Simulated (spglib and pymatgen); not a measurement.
```cif
data_Cs24Fe8S24
_chemical_formula_sum 'Cs24 Fe8 S24'
_space_group_name_H-M_alt 'Cmce'
_space_group_IT_number 64
_space_group_name_Hall '-C 2ac 2'
_cell_length_a 19.68286
_cell_length_b 7.32440
_cell_length_c 13.52621
_cell_angle_alpha 90.000
_cell_angle_beta 90.000
_cell_angle_gamma 90.000
loop_
_space_group_symop_operation_xyz
  'x, y, z'
  '-x, -y, -z'
  '-x+1/2, -y, z+1/2'
  'x+1/2, y, -z+1/2'
  'x, -y, -z'
  '-x, y, z'
  '-x+1/2, y, -z+1/2'
  'x+1/2, -y, z+1/2'
  'x+1/2, y+1/2, z'
  '-x+1/2, -y+1/2, -z'
  '-x, -y+1/2, z+1/2'
  'x, y+1/2, -z+1/2'
  'x+1/2, -y+1/2, -z'
  '-x+1/2, y+1/2, z'
  '-x, y+1/2, -z+1/2'
  'x, -y+1/2, z+1/2'
loop_
_atom_site_label
_atom_site_type_symbol
_atom_site_symmetry_multiplicity
_atom_site_Wyckoff_symbol
_atom_site_fract_x
_atom_site_fract_y
_atom_site_fract_z
_atom_site_occupancy
Cs1 Cs 8 f 0.00000 0.37258 0.18157 1
Cs2 Cs 16 g 0.32327 0.14754 0.12653 1
Fe1 Fe 8 d 0.08001 0.00000 0.00000 1
S1 S 8 f 0.00000 0.29350 0.43612 1
S2 S 16 g 0.14457 0.13366 0.11678 1
```

Task: Compute the powder pattern for neutron radiation (λ = 1.5401 Å).

Result: Simulated powder pattern, neutron, λ = 1.5401 Å (kinematic, ideal powder, no thermal factors, coherent scattering alone; the 30 strongest lines at most, above 1 %, up to 2θ = 90°):

| 2θ (°) | d (Å) | I/Imax (%) | hkl |
|---|---|---|---|
| 8.98 | 9.841 | 29 | (200) |
| 13.08 | 6.763 | 33 | (002) |
| 14.45 | 6.121 | 79 | (111) |
| 22.42 | 3.961 | 21 | (312) |
| 23.58 | 3.769 | 100 | (113) |
| 26.51 | 3.359 | 74 | (511) |
| 26.77 | 3.327 | 56 | (221) |
| 27.87 | 3.198 | 32 | (204) |
| 30.25 | 2.952 | 22 | (602) |
| 31.12 | 2.871 | 42 | (421) |
| 31.43 | 2.843 | 24 | (023) |
| 36.11 | 2.484 | 23 | (024) |
| 36.74 | 2.443 | 30 | (620) |
| 37.67 | 2.385 | 20 | (131) |
| 38.18 | 2.355 | 70 | (604) |
| 39.15 | 2.298 | 28 | (622) |
| 48.23 | 1.885 | 53 | (533) |
| 48.25 | 1.884 | 37 | (715) |
| 49.87 | 1.827 | 22 | (731) |
| 50.51 | 1.805 | 21 | (135) |
| 53.56 | 1.709 | 22 | (027) |
| 56.69 | 1.622 | 36 | (11 1 3) |
| 57.14 | 1.610 | 38 | (044) |
| 57.58 | 1.599 | 63 | (640)+(408) |
| 61.07 | 1.516 | 27 | (627) |
| 64.90 | 1.435 | 27 | (11 3 1) |
| 72.38 | 1.304 | 20 | (646)+(4 0 10) |
| 83.01 | 1.162 | 25 | (13 3 5) |
| 83.04 | 1.162 | 24 | (648)+(049) |
| 83.51 | 1.156 | 22 | (11 3 7) |

The structure is the DFT-relaxed one (GGA, GGA+U or r2SCAN) of Materials Project entry mp-1193282. Worked out with spglib and pymatgen to 0.01 Å.
